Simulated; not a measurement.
Input (B3LYP-D3(BJ)/def2-TZVP):

Input for the program:
```yaml
crystal:
  periodic: [false, false, false]
  atoms:
    - {symbol: C, position_ang: [-3.24858299, 0.59461291, -0.77873897]}
    - {symbol: C, position_ang: [-2.38536360, 0.99993777, 0.42770045]}
    - {symbol: C, position_ang: [-1.65768420, -0.14008264, 1.05030952]}
    - {symbol: C, position_ang: [-0.17386300, -0.23905356, 1.05134381]}
    - {symbol: C, position_ang: [0.37787491, -0.71075056, -0.31075964]}
    - {symbol: S, position_ang: [2.18925234, -0.86332128, -0.39181332]}
    - {symbol: C, position_ang: [2.66794839, 0.88475887, -0.36041043]}
    - {symbol: H, position_ang: [-3.78694209, 1.45497719, -1.18215403]}
    - {symbol: H, position_ang: [-2.63403104, 0.17171476, -1.57541823]}
    - {symbol: H, position_ang: [-3.98470176, -0.15906745, -0.49223121]}
    - {symbol: H, position_ang: [-1.67044787, 1.77013738, 0.12205152]}
    - {symbol: H, position_ang: [-3.04262015, 1.47411480, 1.16971401]}
    - {symbol: H, position_ang: [-2.23895654, -0.99233762, 1.38613887]}
    - {symbol: H, position_ang: [0.26283683, 0.73854457, 1.28055702]}
    - {symbol: H, position_ang: [0.17473122, -0.93342674, 1.81816800]}
    - {symbol: H, position_ang: [0.04746697, -0.04535983, -1.11101880]}
    - {symbol: H, position_ang: [-0.00155993, -1.70741867, -0.53971208]}
    - {symbol: H, position_ang: [3.74844097, 0.91761938, -0.49280353]}
    - {symbol: H, position_ang: [2.41885442, 1.35770476, 0.58856867]}
    - {symbol: H, position_ang: [2.19691421, 1.42940147, -1.17951536]}
basis:
  gaussian:
    orbitals: def2-TZVP
hamiltonian:
  xc: b3lyp
  dispersion: d3bj
magnetization: {spin_polarized: true, initial_magnetization: 1}
phonons: {temperatures: {t_min: 298.15, t_max: 298.15, t_step: 100}}
```

Output:

```
Functional definition: B3LYP
integrals: 0.32 GiB planned
1923 factors; their error is unknown
0.37 GiB of the device are held for the grids
2.12 GiB of device memory are held for the factors and their scratch space
mean field: 2.51 GiB planned
mean field evaluation 1: about -17240.6610 eV, gradient 7.4e1 eV
mean field evaluation 2: about -16994.1002 eV, gradient 1.9e2 eV
mean field evaluation 4: about -17255.1301 eV, gradient 4.7e1 eV
mean field evaluation 8: about -17271.7585 eV, gradient 8.8e-1 eV
mean field evaluation 16: about -17271.7327 eV, gradient 1.7e-3 eV
mean field -17271.73268330 eV, -634.7244689102 hartree, gradient 8.8e-5 eV, S^2 0.754288; 0 other end points of the search recorded, 0 dependent functions left out
the calculation of the forces begins
reference -17271.73304360 eV, -634.7244821513 hartree; 33, 32 occupied and 268, 269 virtual orbitals, 1923 factors
these checks for a lower state are left out or cut short: stability, starts, cluster_reference, orbital_swaps, neighbouring_geometries, increment
integrals: 0.32 GiB planned
1923 factors; their error is unknown
0.37 GiB of the device are held for the grids
2.12 GiB of device memory are held for the factors and their scratch space
mean field: 2.51 GiB planned
mean field -17271.73246365 eV, -634.7244608385 hartree, gradient 2.4e-6 eV, S^2 0.754286; 0 other end points of the search recorded, 0 dependent functions left out
the calculation of the forces begins
reference -17271.73282400 eV, -634.7244740809 hartree; 33, 32 occupied and 268, 269 virtual orbitals, 1923 factors
these checks for a lower state are left out or cut short: stability, starts, cluster_reference, orbital_swaps, neighbouring_geometries, increment
integrals: 0.32 GiB planned
1923 factors; their error is unknown
0.37 GiB of the device are held for the grids
2.12 GiB of device memory are held for the factors and their scratch space
mean field: 2.50 GiB planned
mean field evaluation 32: about -17271.7319 eV, gradient 4.8e-1 eV
mean field -17271.73258506 eV, -634.7244653001 hartree, gradient 2.4e-6 eV, S^2 0.754289; 0 other end points of the search recorded, 0 dependent functions left out
the calculation of the forces begins
reference -17271.73294533 eV, -634.7244785399 hartree; 33, 32 occupied and 268, 269 virtual orbitals, 1923 factors
these checks for a lower state are left out or cut short: stability, starts, cluster_reference, orbital_swaps, neighbouring_geometries, increment
integrals: 0.32 GiB planned
1923 factors; their error is unknown
0.37 GiB of the device are held for the grids
2.12 GiB of device memory are held for the factors and their scratch space
mean field: 2.51 GiB planned
mean field -17271.73253199 eV, -634.7244633499 hartree, gradient 2.4e-6 eV, S^2 0.754287; 0 other end points of the search recorded, 0 dependent functions left out
the calculation of the forces begins
reference -17271.73289230 eV, -634.7244765909 hartree; 33, 32 occupied and 268, 269 virtual orbitals, 1923 factors
these checks for a lower state are left out or cut short: stability, starts, cluster_reference, orbital_swaps, neighbouring_geometries, increment
integrals: 0.32 GiB planned
1923 factors; their error is unknown
0.37 GiB of the device are held for the grids
2.12 GiB of device memory are held for the factors and their scratch space
mean field: 2.51 GiB planned
mean field -17271.73249704 eV, -634.7244620655 hartree, gradient 2.4e-6 eV, S^2 0.754288; 0 other end points of the search recorded, 0 dependent functions left out
[...]
1923 factors; their error is unknown
0.37 GiB of the device are held for the grids
2.12 GiB of device memory are held for the factors and their scratch space
mean field: 2.50 GiB planned
mean field -17271.73268221 eV, -634.7244688703 hartree, gradient 2.4e-6 eV, S^2 0.754288; 0 other end points of the search recorded, 0 dependent functions left out
the calculation of the forces begins
reference -17271.73304255 eV, -634.7244821125 hartree; 33, 32 occupied and 268, 269 virtual orbitals, 1923 factors
these checks for a lower state are left out or cut short: stability, starts, cluster_reference, orbital_swaps, neighbouring_geometries, increment
integrals: 0.32 GiB planned
1923 factors; their error is unknown
0.37 GiB of the device are held for the grids
2.12 GiB of device memory are held for the factors and their scratch space
mean field: 2.51 GiB planned
mean field evaluation 800: about -17271.7621 eV, gradient 4.8e-1 eV
mean field -17271.73262496 eV, -634.7244667662 hartree, gradient 2.4e-6 eV, S^2 0.754288; 0 other end points of the search recorded, 0 dependent functions left out
the calculation of the forces begins
reference -17271.73298524 eV, -634.7244800063 hartree; 33, 32 occupied and 268, 269 virtual orbitals, 1923 factors
these checks for a lower state are left out or cut short: stability, starts, cluster_reference, orbital_swaps, neighbouring_geometries, increment
integrals: 0.32 GiB planned
1923 factors; their error is unknown
0.37 GiB of the device are held for the grids
2.12 GiB of device memory are held for the factors and their scratch space
mean field: 2.51 GiB planned
mean field -17271.73260662 eV, -634.7244660925 hartree, gradient 2.4e-6 eV, S^2 0.754288; 0 other end points of the search recorded, 0 dependent functions left out
the calculation of the forces begins
reference -17271.73296695 eV, -634.7244793343 hartree; 33, 32 occupied and 268, 269 virtual orbitals, 1923 factors
these checks for a lower state are left out or cut short: stability, starts, cluster_reference, orbital_swaps, neighbouring_geometries, increment
integrals: 0.32 GiB planned
1923 factors; their error is unknown
0.37 GiB of the device are held for the grids
2.12 GiB of device memory are held for the factors and their scratch space
mean field: 2.51 GiB planned
mean field -17271.73259486 eV, -634.7244656602 hartree, gradient 2.4e-6 eV, S^2 0.754288; 0 other end points of the search recorded, 0 dependent functions left out
the calculation of the forces begins
reference -17271.73295515 eV, -634.7244789007 hartree; 33, 32 occupied and 268, 269 virtual orbitals, 1923 factors
these checks for a lower state are left out or cut short: stability, starts, cluster_reference, orbital_swaps, neighbouring_geometries, increment
integrals: 0.32 GiB planned
1923 factors; their error is unknown
0.37 GiB of the device are held for the grids
2.12 GiB of device memory are held for the factors and their scratch space
mean field: 2.51 GiB planned
mean field -17271.73267850 eV, -634.7244687338 hartree, gradient 2.4e-6 eV, S^2 0.754288; 0 other end points of the search recorded, 0 dependent functions left out
the calculation of the forces begins
reference -17271.73303881 eV, -634.7244819750 hartree; 33, 32 occupied and 268, 269 virtual orbitals, 1923 factors
these checks for a lower state are left out or cut short: stability, starts, cluster_reference, orbital_swaps, neighbouring_geometries, increment
integrals: 0.32 GiB planned
1923 factors; their error is unknown
0.37 GiB of the device are held for the grids
2.12 GiB of device memory are held for the factors and their scratch space
mean field: 2.51 GiB planned
mean field evaluation 832: about -17271.7326 eV, gradient 6.1e-3 eV
mean field -17271.73262688 eV, -634.7244668369 hartree, gradient 2.4e-6 eV, S^2 0.754288; 0 other end points of the search recorded, 0 dependent functions left out
the calculation of the forces begins
reference -17271.73298718 eV, -634.7244800779 hartree; 33, 32 occupied and 268, 269 virtual orbitals, 1923 factors
these checks for a lower state are left out or cut short: stability, starts, cluster_reference, orbital_swaps, neighbouring_geometries, increment
integrals: 0.32 GiB planned
1923 factors; their error is unknown
0.37 GiB of the device are held for the grids
2.12 GiB of device memory are held for the factors and their scratch space
mean field: 2.51 GiB planned
mean field -17271.73267414 eV, -634.7244685739 hartree, gradient 2.4e-6 eV, S^2 0.754288; 0 other end points of the search recorded, 0 dependent functions left out
the calculation of the forces begins
reference -17271.73303449 eV, -634.7244818165 hartree; 33, 32 occupied and 268, 269 virtual orbitals, 1923 factors
these checks for a lower state are left out or cut short: stability, starts, cluster_reference, orbital_swaps, neighbouring_geometries, increment
integrals: 0.32 GiB planned
1923 factors; their error is unknown
0.37 GiB of the device are held for the grids
2.12 GiB of device memory are held for the factors and their scratch space
mean field: 2.51 GiB planned
mean field -17271.73262276 eV, -634.7244666856 hartree, gradient 2.4e-6 eV, S^2 0.754288; 0 other end points of the search recorded, 0 dependent functions left out
the calculation of the forces begins
reference -17271.73298303 eV, -634.7244799252 hartree; 33, 32 occupied and 268, 269 virtual orbitals, 1923 factors
these checks for a lower state are left out or cut short: stability, starts, cluster_reference, orbital_swaps, neighbouring_geometries, increment
integrals: 0.32 GiB planned
1923 factors; their error is unknown
0.37 GiB of the device are held for the grids
2.12 GiB of device memory are held for the factors and their scratch space
mean field: 2.51 GiB planned
mean field -17271.73260123 eV, -634.7244658944 hartree, gradient 2.4e-6 eV, S^2 0.754288; 0 other end points of the search recorded, 0 dependent functions left out
the calculation of the forces begins
reference -17271.73296152 eV, -634.7244791349 hartree; 33, 32 occupied and 268, 269 virtual orbitals, 1923 factors
these checks for a lower state are left out or cut short: stability, starts, cluster_reference, orbital_swaps, neighbouring_geometries, increment
integrals: 0.32 GiB planned
1923 factors; their error is unknown
0.37 GiB of the device are held for the grids
2.12 GiB of device memory are held for the factors and their scratch space
mean field: 2.50 GiB planned
mean field -17271.73263627 eV, -634.7244671821 hartree, gradient 2.4e-6 eV, S^2 0.754288; 0 other end points of the search recorded, 0 dependent functions left out
the calculation of the forces begins
reference -17271.73299660 eV, -634.7244804238 hartree; 33, 32 occupied and 268, 269 virtual orbitals, 1923 factors
Total energy: -17272.53526615 eV, -634.7539632861 hartree
Atom 0 at    -3.248583     0.594613    -0.778739 Å, force     0.000621    -0.000426     0.000589 eV/Å
Atom 1 at    -2.385364     0.999938     0.427700 Å, force    -0.000870     0.000226    -0.000639 eV/Å
Atom 2 at    -1.657684    -0.140083     1.050310 Å, force     0.000439     0.000111    -0.000142 eV/Å
Atom 3 at    -0.173863    -0.239054     1.051344 Å, force     0.000027     0.000142     0.000034 eV/Å
Atom 4 at     0.377875    -0.710751    -0.310760 Å, force    -0.000546    -0.000486    -0.000029 eV/Å
Atom 5 at     2.189252    -0.863321    -0.391813 Å, force     0.000221     0.000348     0.000345 eV/Å
Atom 6 at     2.667948     0.884759    -0.360410 Å, force     0.000156    -0.000306    -0.000450 eV/Å
Atom 7 at    -3.786942     1.454977    -1.182154 Å, force    -0.000024    -0.000092    -0.000078 eV/Å
Atom 8 at    -2.634031     0.171715    -1.575418 Å, force    -0.000636     0.000502     0.000788 eV/Å
Atom 9 at    -3.984702    -0.159067    -0.492231 Å, force     0.000732     0.000654    -0.000276 eV/Å
Atom 10 at    -1.670448     1.770137     0.122052 Å, force    -0.000755    -0.000590     0.000316 eV/Å
Atom 11 at    -3.042620     1.474115     1.169714 Å, force     0.000665    -0.000411    -0.000728 eV/Å
Atom 12 at    -2.238957    -0.992338     1.386139 Å, force     0.000022    -0.000054    -0.000193 eV/Å
Atom 13 at     0.262837     0.738545     1.280557 Å, force     0.000289    -0.000144    -0.000275 eV/Å
Atom 14 at     0.174731    -0.933427     1.818168 Å, force    -0.000034     0.000086     0.000018 eV/Å
Atom 15 at     0.047467    -0.045360    -1.111019 Å, force    -0.000179     0.000262     0.000598 eV/Å
Atom 16 at    -0.001560    -1.707419    -0.539712 Å, force    -0.000028     0.000144    -0.000051 eV/Å
Atom 17 at     3.748441     0.917619    -0.492804 Å, force     0.000001     0.000036     0.000127 eV/Å
Atom 18 at     2.418854     1.357705     0.588569 Å, force    -0.000179     0.000021     0.000013 eV/Å
Atom 19 at     2.196914     1.429401    -1.179515 Å, force     0.000080    -0.000021     0.000034 eV/Å
Dipole moment:    -0.205714     0.278854     0.002813 e Å
Vibrations: 26.46 40.30 58.21 103.10 164.04 218.31 232.95 262.69 310.29 323.27 444.38 511.80 693.00 742.57 745.28 780.38 856.40 942.67 961.22 970.83 989.52 1010.51 1048.00 1102.82 1154.50 1211.32 1247.25 1281.30 1308.42 1327.16 1333.64 1356.25 1400.09 1420.88 1456.59 1469.06 1479.39 1483.92 1489.42 1495.89 1503.53 2967.46 3012.81 3027.95 3033.40 3035.32 3041.12 3067.63 3090.37 3095.02 3097.13 3108.30 3126.79 3151.04 cm⁻¹, zero-point energy 4.761734 eV
```

It need not be the lowest isomer of its formula.
